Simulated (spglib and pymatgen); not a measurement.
Simulated powder pattern, Co Kα, λ = 1.79026 Å (kinematic, ideal powder, no thermal factors, no anomalous dispersion; the 14 strongest lines at most, above 1 %, up to 2θ = 90°):

| 2θ (°) | I/Imax (%) |
|---|---|
| 12.31 | 59 |
| 17.44 | 32 |
| 20.77 | 100 |
| 27.24 | 51 |
| 27.74 | 52 |
| 32.53 | 68 |
| 37.14 | 78 |
| 38.18 | 49 |
| 39.63 | 36 |
| 41.31 | 61 |
| 47.84 | 29 |
| 48.76 | 40 |
| 56.20 | 45 |
| 58.58 | 39 |

**Question.** To which candidate does the pattern belong?
A. Na5Sm4Si4O16F, I-4 (No. 82), a = b = 11.9057 Å, c = 5.4896 Å, α = β = γ = 90.00°
B. Na5Gd4Si4O16F, I-4 (No. 82), a = b = 11.8089 Å, c = 5.4745 Å, α = β = γ = 90.00°
C. Na5Ho4Si4O16F, I-4 (No. 82), a = b = 11.4863 Å, c = 5.3806 Å, α = β = γ = 90.00°
D. Na5Nd4Si4O16F, I-4 (No. 82), a = b = 11.8993 Å, c = 5.4791 Å, α = β = γ = 90.00°

**Answer.** B, Na5Gd4Si4O16F, I-4 (No. 82), a = b = 11.8089 Å, c = 5.4745 Å, α = β = γ = 90.00°

Other candidates: Na5Nd4Si4O16F, DFT-relaxed, Materials Project mp-1192521; Na5Ho4Si4O16F, DFT-relaxed, Materials Project mp-1192403; Na5Sm4Si4O16F, DFT-relaxed, Materials Project mp-1192338.

Coordinates from mp-1192390 of the Materials Project (computed, not measured). By spglib and pymatgen, symprec 0.01 Å.
